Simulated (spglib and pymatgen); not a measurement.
# CaSn2Ir in Cmcm

Space group Cmcm (No. 63); a = 4.342 Å, b = 10.842 Å, c = 7.600 Å, α = β = γ = 90.00°

| atom | site | symmetry | x | y | z |
|---|---|---|---|---|---|
| Ca | 4c | m2m | 0.0000 | 0.0679 | 0.2500 |
| Sn | 8f | m.. | 0.0000 | 0.3544 | 0.0472 |
| Ir | 4c | m2m | 0.0000 | 0.2112 | 0.7500 |

In the conventional cell, repeated periodically, the Sn atom at (0.0000, 0.3544, 0.0472) of the first cell is replaced by Sc; no atom relaxes.

Problem. What space group results, and how do the sites split?

Solution. Monoclinic, point group m (order 2, from 8), Pearson symbol mP16. Geometry alone; nothing is said of energy. Sites in one of the equivalent settings:

Space group Pm (No. 6); a = 7.5999 Å, b = 4.3415 Å, c = 10.8419 Å, α = 90.00°, β = 90.00°, γ = 90.00°

```json
[
 {"atom": "Ca", "site": "1a", "symmetry": "m", "x": "0.7500", "y": "0.0000", "z": "0.9320"},
 {"atom": "Ca", "site": "1b", "symmetry": "m", "x": "0.2500", "y": "0.5000", "z": "0.5679"},
 {"atom": "Sn", "site": "1a", "symmetry": "m", "x": "0.5471", "y": "0.0000", "z": "0.6456"},
 {"atom": "Sn", "site": "1b", "symmetry": "m", "x": "0.4528", "y": "0.5000", "z": "0.8544"},
 {"atom": "Sn", "site": "1b", "symmetry": "m", "x": "0.0471", "y": "0.5000", "z": "0.8544"},
 {"atom": "Sc", "site": "1a", "symmetry": "m", "x": "0.9528", "y": "0.0000", "z": "0.6456"},
 {"atom": "Ir", "site": "1b", "symmetry": "m", "x": "0.7500", "y": "0.5000", "z": "0.7112"},
 {"atom": "Ir", "site": "1a", "symmetry": "m", "x": "0.2500", "y": "0.0000", "z": "0.7888"},
 {"atom": "Ca", "site": "1b", "symmetry": "m", "x": "0.7500", "y": "0.5000", "z": "0.4320"},
 {"atom": "Ca", "site": "1a", "symmetry": "m", "x": "0.2500", "y": "0.0000", "z": "0.0679"},
 {"atom": "Sn", "site": "1b", "symmetry": "m", "x": "0.5471", "y": "0.5000", "z": "0.1456"},
 {"atom": "Sn", "site": "1a", "symmetry": "m", "x": "0.4528", "y": "0.0000", "z": "0.3544"},
 {"atom": "Sn", "site": "1a", "symmetry": "m", "x": "0.0471", "y": "0.0000", "z": "0.3544"},
 {"atom": "Sn", "site": "1b", "symmetry": "m", "x": "0.9528", "y": "0.5000", "z": "0.1456"},
 {"atom": "Ir", "site": "1a", "symmetry": "m", "x": "0.7500", "y": "0.0000", "z": "0.2112"},
 {"atom": "Ir", "site": "1b", "symmetry": "m", "x": "0.2500", "y": "0.5000", "z": "0.2888"}
]
```

Coordinates from mp-11957 of the Materials Project (computed, not measured). (spglib and pymatgen; tolerance 0.01 Å.)
